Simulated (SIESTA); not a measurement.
## Effort and miss along a sweep of SCF.FreeE.Tolerance: Se₂O₅ (P1, 28 atoms in the cell)

Cell: a = 4.5822 Å, b = 6.9738 Å, c = 13.7229 Å, α = 90.00°, β = 92.28°, γ = 90.00°.

Method: GGA PBEsol, numerical atomic orbitals DZP, PseudoDojo PBEsol standard norm-conserving potentials (rewritten from UPF to PSML) run with SIESTA.

Base settings: XC.functional = GGA; XC.authors = PBEsol; potentials = PseudoDojo PBEsol standard; PAO.BasisSize = DZP; PAO.EnergyShift = 0.01 Ry; MeshCutoff = 300 Ry; kgrid.MonkhorstPack = 3 2 1 shifted by 0.5 0.5 0.5; OccupationFunction = FD; ElectronicTemperature = 10 K; MaxSCFIterations = 150.

Misses are taken against the tightest run, 1.0E-12 eV (SCF.DM.Tolerance: 1.0E-05 → default; SCF.DM.Converge: default → false; SCF.H.Converge: default → false; SCF.FreeE.Converge: default → true), which need not be fully converged itself.

Core times come from one kind of shared machine and are given to one figure; runs under 30 s give none.

The starting cell comes from a database of computed structures (which also holds hypothetical and non-ambient phases and stackings), without a prior relaxation at this level. Its atoms were displaced at random from the sites of space group no. 14. Values carry the incompleteness of an atom-centred basis. In the base run, with a pressure of about 14 GPa the cell is away from its equilibrium volume at this level. In the base run, forces exceed 1 eV/Å. Another mesh or the band path of this cell gives a smaller gap, so this value is not converged in the mesh.

| SCF.FreeE.Tolerance | largest difference in the force on any atom (eV/Å) | gap on the mesh less reference (eV) | core time / reference (rough) |
|---|---|---|---|
| 1.0E-01 eV (SCF.DM.Tolerance: 1.0E-05 → default; SCF.DM.Converge: default → false; SCF.H.Converge: default → false; SCF.FreeE.Converge: default → true) | 0.137 | 0.045 | 0.2 |
| 1.0E-02 eV (SCF.DM.Tolerance: 1.0E-05 → default; SCF.DM.Converge: default → false; SCF.H.Converge: default → false; SCF.FreeE.Converge: default → true) | 0.027 | 0.018 | 0.4 |
| 1.0E-03 eV (SCF.DM.Tolerance: 1.0E-05 → default; SCF.DM.Converge: default → false; SCF.H.Converge: default → false; SCF.FreeE.Converge: default → true) | 0.009 | 0.004 | 0.4 |
| 1.0E-04 eV (SCF.DM.Tolerance: 1.0E-05 → default; SCF.DM.Converge: default → false; SCF.H.Converge: default → false; SCF.FreeE.Converge: default → true) | 0.001 | 0.001 | 0.4 |
| 1.0E-05 eV (SCF.DM.Tolerance: 1.0E-05 → default; SCF.DM.Converge: default → false; SCF.H.Converge: default → false; SCF.FreeE.Converge: default → true) | 0.001 | 0.000 | 0.5 |
| 1.0E-06 eV (SCF.DM.Tolerance: 1.0E-05 → default; SCF.DM.Converge: default → false; SCF.H.Converge: default → false; SCF.FreeE.Converge: default → true) | 0.000 | 0.000 | 0.4 |
| 1.0E-08 eV (SCF.DM.Tolerance: 1.0E-05 → default; SCF.DM.Converge: default → false; SCF.H.Converge: default → false; SCF.FreeE.Converge: default → true) | 0.000 | 0.000 | 0.5 |
| 1.0E-10 eV (SCF.DM.Tolerance: 1.0E-05 → default; SCF.DM.Converge: default → false; SCF.H.Converge: default → false; SCF.FreeE.Converge: default → true) | 0.000 | 0.000 | 0.8 |
| 1.0E-12 eV (SCF.DM.Tolerance: 1.0E-05 → default; SCF.DM.Converge: default → false; SCF.H.Converge: default → false; SCF.FreeE.Converge: default → true) | 0.000 | 0.000 | 1 |

Coarsest setting among those run that, with all tighter ones, holds the force on any atom within 0.02 eV/Å of the reference: 1.0E-03 eV (SCF.DM.Tolerance: 1.0E-05 → default; SCF.DM.Converge: default → false; SCF.H.Converge: default → false; SCF.FreeE.Converge: default → true), off by 0.0087 eV/Å; it needs about 0.4 of the reference's time.

Coarsest setting among those run that, with all tighter ones, holds the force on any atom within 0.005 eV/Å of the reference: 1.0E-04 eV (SCF.DM.Tolerance: 1.0E-05 → default; SCF.DM.Converge: default → false; SCF.H.Converge: default → false; SCF.FreeE.Converge: default → true), off by 0.0014 eV/Å; it needs about 0.4 of the reference's time.

The step from 1.0E-02 eV (SCF.DM.Tolerance: 1.0E-05 → default; SCF.DM.Converge: default → false; SCF.H.Converge: default → false; SCF.FreeE.Converge: default → true) to 1.0E-10 eV (SCF.DM.Tolerance: 1.0E-05 → default; SCF.DM.Converge: default → false; SCF.H.Converge: default → false; SCF.FreeE.Converge: default → true): it takes the miss in the force on any atom from 0.027 to 0.0000 eV/Å, for roughly 2 times the time.
